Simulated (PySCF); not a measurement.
A homologous series of growing length: n-germane fluoro/fluoro. Gas-phase values, no solvent. One relaxed conformer stands for each flexible species; it need not be the lowest. Strings in code marks are SMILES.

Computed with PBE0-D3(BJ)/def2-TZVP // PBE-D3(BJ)/def2-SVP run with PySCF. Delta-SCF ions had no search for a lower state. 

| n | species | vertical ionisation energy (Delta-SCF) (eV) |
|---|---|---|
| 2 | `[F][GeH2][GeH2][F]` (F–Ge–Ge–F torsion 177°) | 10.64 |
| 3 | `[GeH2]([GeH2][F])[GeH2][F]` (F–Ge–Ge–Ge torsion 178°, Ge–Ge–Ge–F torsion 178°) | 10.08 |
| 4 | `[GeH2]([F])[GeH2][GeH2][GeH2][F]` | 9.54 |
| 5 | `[GeH2]([GeH2][GeH2][F])[GeH2][GeH2][F]` | 9.16 |
| 6 | `[F][GeH2][GeH2][GeH2][GeH2][GeH2][GeH2][F]` | 8.86 |
| 7 | `[GeH2]([GeH2][GeH2][GeH2][GeH2][F])[GeH2][GeH2][F]` | 8.63 |
| 8 | `[GeH2]([GeH2][GeH2][F])[GeH2][GeH2][GeH2][GeH2][GeH2][F]` | 8.44 |

### Question
Fit the vertical ionisation energy (Delta-SCF) to a + b/n by least squares and give the limit of the infinite chain.

### Answer
a = 7.89 eV and b = 5.90 eV, with a largest residual of 0.23 eV. The limit a is a rough one, since such series level off at large n.
